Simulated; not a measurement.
The lowest singlet and triplet of C8H8 (SMILES C=c1ccc(=C)cc1); geometries from B3LYP-D3(BJ)/def2-TZVP, each state relaxed from the structure named, with no frequency check.
Singlet (charge 0, multiplicity 1):
```xyz
16

C     -2.74929    -0.10697     0.45188
C     -1.42028    -0.05526     0.23344
C     -0.50421    -1.01321     0.83422
C      0.81951    -0.96171     0.61665
C      1.42028     0.05526    -0.23344
C      2.74929     0.10697    -0.45188
C      0.50421     1.01321    -0.83422
C     -0.81951     0.96171    -0.61665
H     -3.18637    -0.86712     1.08567
H     -3.42220     0.60999     0.00052
H     -0.92555    -1.78120     1.47181
H      1.47937    -1.68762     1.07654
H      3.18637     0.86712    -1.08567
H      3.42220    -0.60999    -0.00052
H      0.92555     1.78120    -1.47181
H     -1.47937     1.68762    -1.07654
```

A positive gap puts the triplet lower; no zero-point energy. R- takes a restricted singlet. U- takes an unrestricted singlet (broken symmetry where lower, unprojected). The triplet is unrestricted in single-reference levels. Active spaces average the two states.

Cores are frozen in the correlated methods.

The values were computed with an electronic-structure code. Each number belongs to the level named beside it.

```csv
level,"gap E(singlet) − E(triplet), vertical, at the singlet's geometry (kcal/mol)"
U-SVWN5/def2-TZVPP,-47.63
U-PBE/def2-TZVPP,-43.79
U-B3LYP/def2-TZVPP,-43.81
R-BHLYP/def2-TZVPP,-41.95
U-B2PLYP/def2-TZVPP (spin-contaminated),-42.71
R-SCS-MP2/cc-pVDZ,(withheld)
R-CCSD/cc-pVDZ,-50.70
"SA-CASSCF(8,8)/cc-pVDZ",(withheld)
"FIC-MRCISD+Q on SA-CASSCF(8,8)/cc-pVDZ",-50.49
```

Q: What belongs in the gaps?

A: 
- R-SCS-MP2/cc-pVDZ, gap E(singlet) − E(triplet), vertical, at the singlet's geometry (kcal/mol): -72.04
- SA-CASSCF(8,8)/cc-pVDZ, gap E(singlet) − E(triplet), vertical, at the singlet's geometry (kcal/mol): -52.35

Doubts at one or more of the structures used: a restricted determinant that unrestricted orbitals would lower (R-SCS-MP2/cc-pVDZ, R-CCSD/cc-pVDZ); a spin-contaminated determinant (R-SCS-MP2/cc-pVDZ, R-CCSD/cc-pVDZ).
